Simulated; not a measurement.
# ZrSnO3 (model cell, started as cubic perovskite with Zr in the octahedra): phonons and vibrational spectra, part 3 of 3

How does ZrSnO3 (model cell, started as cubic perovskite with Zr in the octahedra) vibrate, and is this structure a minimum?

DFT PBEsol, scalar-relativistic, plane waves, PAW; PAW set soft_1.

So far. Step 5 (Relaxing to small forces for the phonons, k-mesh …): The forces vanish by symmetry and the pressure is -0.010 GPa, within the tolerances set. The cell now holds 14.07 Å³/atom. Step 6 (Modes at Γ): Before it was imposed, the acoustic sum rule was missed by 1.8e-4 eV/Å² and the charge sum rule by 0.0010 e. Small misses are needed for a sound result but don't prove that mesh and cutoff are converged. The relaxed cell has a = 4.129 Å (conventional setting).

The structure was built from a prototype and need not be the compound's stable phase.

## (7) Phonons on a q mesh

Stability and thermal properties need the whole zone. Linear response on a 4×4×4 q mesh gives force constants as far as a supercell of that size would, and the tensors from the zone-centre run are typed in so that the long-range dipole term is interpolated apart.

input.yaml reads:

```yaml
crystal:
  lattice:
    - [4.1285276815, 0.0, 0.0]
    - [0.0, 4.1285276815, 0.0]
    - [0.0, 0.0, 4.1285276815]
  atoms:
    - { symbol: Sn, position: [0.0, 0.0, 0.0] }
    - { symbol: Zr, position: [0.5, 0.5, 0.5] }
    - { symbol: O, position: [0.5, 0.5, 0.0] }
    - { symbol: O, position: [0.5, 0.0, 0.5] }
    - { symbol: O, position: [0.0, 0.5, 0.5] }
kpoints:
  mp_grid: { grid: [12, 12, 12] }
hamiltonian:
  xc: pbesol
  pseudopotentials: { kind: paw, paw: { folder: soft_1 }, xc_functional: pbe }
scf:
  occupations: { method: fixed }
output:
  eigenvalues: true
phonons:
  method: dfpt
  qmesh: [4, 4, 4]
  temperatures: { t_max: 1000, t_step: 50 }
  qpath:
    path:
      - [[0.0, 0.0, 0.0], [0.0, 0.5, 0.0], [0.5, 0.5, 0.0], [0.0, 0.0, 0.0], [0.5, 0.5, 0.5], [0.0, 0.5, 0.0]]
      - [[0.5, 0.5, 0.5], [0.5, 0.5, 0.0]]
    npoints: 10
  non_analytic_term:
    high_frequency_dielectric_tensor: [[7.8429, 0.0, 0.0], [0.0, 7.8429, 0.0], [0.0, 0.0, 7.8429]]
    born_effective_charges:
      - { species: Sn, tensor: [[4.2912, 0.0, 0.0], [0.0, 4.2912, 0.0], [0.0, 0.0, 4.2912]] }
      - { species: Zr, tensor: [[5.8971, 0.0, 0.0], [0.0, 5.8971, 0.0], [0.0, 0.0, 5.8971]] }
      - { species: O, tensor: [[-2.6589, 0.0, 0.0], [0.0, -2.6589, 0.0], [0.0, 0.0, -4.8706]] }
      - { species: O, tensor: [[-2.6589, 0.0, 0.0], [0.0, -4.8706, 0.0], [0.0, 0.0, -2.6589]] }
      - { species: O, tensor: [[-4.8706, 0.0, 0.0], [0.0, -2.6589, 0.0], [0.0, 0.0, -2.6589]] }
    source: "zone-centre run at this cell"
```

The run is started by

```sh
$ dft run input.yaml --threads 8 --pin off --max-ram 16384MiB --backend cpu --events-out ev --progress --plain --runs-dir out
```

Numbers of over 12 decimals in the logs are rounded to 6 here.

Log:

```text
[...]
Crystal: 5 atoms, lattice volume = 70.370 Å³
Basis set: ecut = 420 eV, 1357 PW (Γ), exchange–correlation on 60×60×60 points (8 copies of the dense FFT grid, shifted against one another)
Bands: 27, of which v1, the nominal top of the filled ones, is band 22 counted from 1 (21 counted from 0)
Symmetry: 48 space group operations
k-points: 84 of 1728
[...]
SCF iter   1: F=—  HF=-11765.845437 eV  |F-HF|=—  |Δ(HF+E_count)|=         —  Δρ=5.08e-2  dr2=2.26e0  ethr=3.10e-3  ⟨swp⟩=4.5  Hψ=8994  notcnv=0  defer=168
[...]
SCF iter  10: F=-11765.203690 eV  HF=-11765.203690 eV  |F-HF|=5.46e-12  |Δ(HF+E_count)|=  1.46e-11  Δρ=1.14e-7  dr2=7.86e-12  ethr=1.00e-12  ⟨swp⟩=10.8  Hψ=14859  notcnv=0
SCF 1 converged in 10 iterations: F = -11765.203690 eV  dr2 = 7.86e-12
[...]
NSCF: frozen V_eff on 84 k-points
[...]
DFPT response loops at q = (0, 0, 0) (fractional): preconditioner auto → Resta (q_TF=auto, 2.523 Å⁻¹)  ε∞=6.0 (no band partly filled); β = 1.00, the filter's whole step (`scf.mixing.beta` (0.50) is not read by the response loops at its default; to damp them type it under 1.00, their step now; it binds the ground state too); Broyden in place of MSR1
[...]
SCF converged after 10 iterations
Free energy (F): -11765.203690 eV
[...]
Internal energy: -11765.203690 eV  (E = F + TS)
E sigma→0 (E₀):  -11765.203690 eV
Fermi energy:    9.527916 eV
[...]
--- Band table (eV; the first three rows and the last of 84) ---
  k-point 0: bands = [... 18 lower, 8.0800, 8.7293, 8.7293, 8.7293, 12.8077, 12.8077, 12.8077, 15.1267, ... 1 higher]
  k-point 1: bands = [... 18 lower, 8.0546, 8.5259, 8.7140, 8.7140, 12.8148, 12.9556, 12.9556, 14.7548, ... 1 higher]
  k-point 2: bands = [... 18 lower, 7.9863, 8.1615, 8.6893, 8.6893, 12.8343, 13.3323, 13.3323, 13.9791, ... 1 higher]
  k-point 83: bands = [... 18 lower, 5.5719, 9.0883, 9.0883, 9.0883, 14.4481, 14.4481, 14.4481, 16.4792, ... 1 higher]
--- Phonons (Γ-DFPT): 4 representative perturbations + reference (Σ response iterations 12) ---
  ASR residual: 1.347e-4 → 0.000e0 eV/Å²; symmetrization residual: 4.586e-6 eV/Å²
  ASR residual per site (eV/Å²): 1.35e-4 8.92e-5 8.92e-5 8.92e-5 8.92e-5
[...]
--- Phonons (arbitrary-q DFPT): 10 irreducible q on the 4×4×4 mesh ---
  q = [0.0000, 0.0000, 0.0000] (star 1, of the zone-centre solve; hermiticity 5.54e-7, symmetrization 3.41e-12): -187.57 -187.57 -187.57 -55.60 -55.60 -55.60 0.00 0.00 0.00 151.70 151.70 151.70 563.30 563.30 563.30
  q = [0.0000, 0.0000, 0.2500] (star 6, 9 solved perturbations in 4536 linear systems a pass and spin channel, the states on 588 of 1728 k-point pairs; hermiticity 2.93e-7, symmetrization 1.30e-12): -154.61 -154.61 -37.96 -37.96 40.25 89.17 100.60 100.60 153.13 153.13 158.56 333.59 561.29 561.29 729.48
[...]
q = [0.0000, 0.2500, -0.5000] (star 12, 15 solved perturbations on 588 of 1728 k-point pairs; hermiticity 3.07e-7, symmetrization 9.38e-15): -163.20 -120.46 -113.70 -83.31 96.57 119.81 136.74 145.80 180.33 243.48 272.09 353.86 556.15 603.82 787.21
[...]
sum rule: each row above includes the acoustic sum rule's correction from the zone centre's row sums; it moved no ω² by more than (1.23 cm⁻¹)²
  mesh force constants: q→R imaginary residual 1.45e-18; ASR residual 1.347e-4 → 0.000e0 eV/Å²; symmetrization residual 1.776e-14 eV/Å²
  interpolated dispersion: 63 rows × 15 modes
  density of states and harmonic sums: on the 16×16×16 q-mesh, interpolated from the force constants of a 4×4×4 supercell (with the dipole–dipole term of supplied tensors)
  largest difference from the sums on the solved wave vectors: F 2.43e-2 eV, S 3.50e-5 and C_V 1.46e-5 eV/K
  zero-point energy: 0.211030 eV/cell   skipped modes (ω ≤ 0): 773, of them read as no rigid motion or as one in doubt: 770 (4.609e0 modes/cell left out, lowest -204.21 cm⁻¹)   left out of the sums: 3.07e-1 of the cell's modes: C_V's classical limit lies that fraction below 3 k_B per atom; for a crystal, a wire or a layer, F and S can be off by more, and a phonons.interpolated_qmesh denser along its periods is the remedy for the sampling
```

Wall time 8.4 min (8 threads of Intel Xeon 6975P-C (Granite Rapids), shared host); peak memory 7.1 GiB.

Numbers from this step:

- sum-rule residual before enforcement: 1.35e-4 eV/Å²
- lowest frequency on the path: -204.2 cm⁻¹
- highest frequency on the path or at a solved wavevector: 844.6 cm⁻¹
- lowest mode on the q mesh (acoustic modes at Γ apart): -204.2 cm⁻¹

Frequencies (cm⁻¹) solved at each irreducible wavevector; negative means imaginary. Frequencies by wavevector, by row:

```tsv
q in reciprocal lattice units	star	mode 1	mode 2	mode 3	mode 4	mode 13	mode 14	mode 15
0 0 0	1	-187.6	-187.6	-187.6	-55.6	563.3	563.3	563.3
0 0 0.25	6	-154.6	-154.6	-38	-38	561.3	561.3	729.5
0 0 -0.5	3	-106	-106	-70.7	-70.7	558.7	558.7	759.2
0 0.25 0.25	12	-177.8	-120.3	-111.3	-62.7	558.9	598	761.7
0 0.25 -0.5	12	-163.2	-120.5	-113.7	-83.3	556.1	603.8	787.2
0 -0.5 -0.5	3	-204.2	-152.1	-152.1	-53.6	553.3	618.3	813.8
0.25 0.25 0.25	8	-158.8	-158.8	-137.9	-66.2	593.9	593.9	788.6
0.25 0.25 -0.5	12	-160.4	-154.7	-123.3	-105.8	589.9	604.5	809.6
0.25 -0.5 -0.5	6	-204.1	-162.9	-162.9	-87.8	591.7	613.4	830
-0.5 -0.5 -0.5	1	-204.1	-204.1	-204.1	-109	608.4	608.4	844.6
```

Interpolated from a 4×4×4 q mesh, with the LO-TO term (at Γ the limit along the path; where Γ stands inside the path, tables give the limit on arrival). The phonon branches at the labelled points (cm⁻¹):

```tsv
point	branch 1	branch 2	branch 3	branch 4	branch 12	branch 13	branch 14	branch 15
Γ	-188	-188	-56	-56	303	563	563	683
halfway	-155	-155	-38	-38	334	561	561	730
X	-106	-106	-71	-71	367	559	559	759
halfway	-163	-120	-114	-83	354	556	604	787
M	-204	-152	-152	-54	337	553	618	814
halfway	-178	-120	-111	-63	333	559	598	762
Γ	-188	-188	-56	-56	303	563	563	683
halfway	-159	-159	-138	-66	325	594	594	789
R	-204	-204	-204	-109	293	608	608	845
halfway	-160	-155	-123	-106	338	590	604	810
X	-106	-106	-71	-71	367	559	559	759
jump to R	-204	-204	-204	-109	293	608	608	845
halfway	-204	-163	-163	-88	311	592	613	830
M	-204	-152	-152	-54	337	553	618	814
```

Tetrahedra on a 16×16×16 mesh, mean over bins of 10 cm-1. Interpolated from a 4×4×4 q mesh. Phonon density of states against wavenumber; read off at these points:

```tsv
wavenumber (cm⁻¹)	phonon density of states (1/cm⁻¹/cell)
-205	0.00438
-175	0.0314
-145	0.0379
-115	0.0233
-105	0.0423
-95	0.0317
-65	0.0215
-35	0.00926
-5	0.00573
25	0.00892
55	0.0112
75	0.0147
105	0.0201
125	0.0338
135	0.0269
165	0.026
195	0.0281
225	0.0267
245	0.0265
275	0.0248
305	0.0100
335	0.0299
365	0.00321
395	0
415	0
445	0
475	0
505	0
535	0
565	0.0469
585	0.0246
605	0.0366
615	0.0219
645	1.0e-5
675	2.0e-5
705	0.00133
735	0.0032
755	0.00697
785	0.0106
815	0.0113
845	9.8e-4
```

The partial phonon density of states has structure finer than the step of the table below, so its rows give means over 50 cm⁻¹, whole bins alone (the curve runs from -212 to 879 cm⁻¹). Peaks (cm⁻¹: height): O -150.6: 0.0231, 192.6: 0.0172, 336.7: 0.0178, 563.2: 0.0326, 604.4: 0.0306, 803.4: 0.0117; Sn -102.6: 0.0238, 62.2: 0.00682; Zr 123.9: 0.0138, 165.1: 0.0134, 206.3: 0.0117, 268.1: 0.0136, 343.6: 0.00727.

Phonopy on the run's constants, 13x13x13 mesh, Gaussian sigma 7.8 cm-1. Interpolated from a 4×4×4 q mesh. The partial phonon density of states by wavenumber; means over each step; values in 1/cm⁻¹/cell:

```tsv
wavenumber (cm⁻¹)	O	Sn	Zr
-150	0.0210	0.0102	9.6e-5
-100	0.0127	0.0183	4.1e-4
-50	0.00706	0.00827	6.9e-4
0	0.00258	0.00218	4.6e-4
50	0.00515	0.00525	0.00150
100	0.00883	0.00518	0.00730
150	0.0116	0.00308	0.0115
200	0.0149	0.00276	0.0101
250	0.0117	0.00214	0.0121
300	0.00659	0.00106	0.00921
350	0.00973	3.3e-4	0.00482
400	5.1e-5	5.8e-7	5.2e-5
450	0	0	0
500	6.0e-7	0	0
550	0.0143	2.6e-6	6.8e-4
600	0.0240	1.9e-7	4.7e-4
650	4.9e-4	0	1.8e-6
700	0.00105	1.1e-5	8.6e-5
750	0.00596	2.9e-5	2.1e-4
800	0.0104	1.9e-5	1.8e-4
850	0.00200	0	1.8e-5
```

Symmetry leaves 10 wavevectors to solve. The lowest mode among them, the acoustic zeros apart, lies at q = (0, -0.5, -0.5) and is imaginary, 204.2i cm⁻¹, so the energy falls along it.

## (8) Outcome

- space group after relaxation (within 0.01 Å): Pm-3m
- volume per atom: 14.1 Å³
- gap on the k-mesh: 1.69 eV
- highest optical mode at the zone centre (no LO-TO term): 563 cm⁻¹
- top of the zone-centre spectrum with the field: 683 cm⁻¹
- lowest optical zone-centre mode: -188 cm⁻¹
- mean high-frequency dielectric constant: 7.84
- largest Born charge (third of the trace): 5.90 e
- lowest mode on the q mesh (acoustic modes at Γ apart): -204 cm⁻¹
- highest frequency on the path or at a solved wavevector: 845 cm⁻¹
- imaginary modes on the 4×4×4 q mesh: yes

**Reading.** Modes are clearly imaginary (beyond 10i cm⁻¹) at 10 of the 10 irreducible wavevectors, most at q = (0, -0.5, -0.5) (204.2i cm⁻¹), so this structure is not a minimum of the energy. Without the field, the optical modes at Γ span -188 to 563 cm⁻¹ (negative means imaginary). The highest mode in this list at Γ, 563.3 cm⁻¹, is mostly motion of O (95 % of the kinetic energy). With the macroscopic field of the longitudinal modes the top of the zone-centre spectrum lies at 683 cm⁻¹, against 563 cm⁻¹ without it. Among the real modes, the strongest infrared line is at 563 cm⁻¹. Spin-orbit coupling is left out, which can matter for the heavy elements here. The PAW files were made for PBE and serve the other functionals too. The starting cell was built on a prototype and not taken from a measurement, so the phase need not exist. These are harmonic frequencies at zero temperature: anharmonic shifts, linewidths and thermal expansion are left out.

[Logs are printed without paths, hosts, clocks, repeated set-up lines and the standing remarks that a program may print on its own settings, such as how far it seeks lower states.]

[Hosts, paths, dates, database ids (printed as entryN), source tags and the programs' standing remarks are cut or masked in the printed files.]
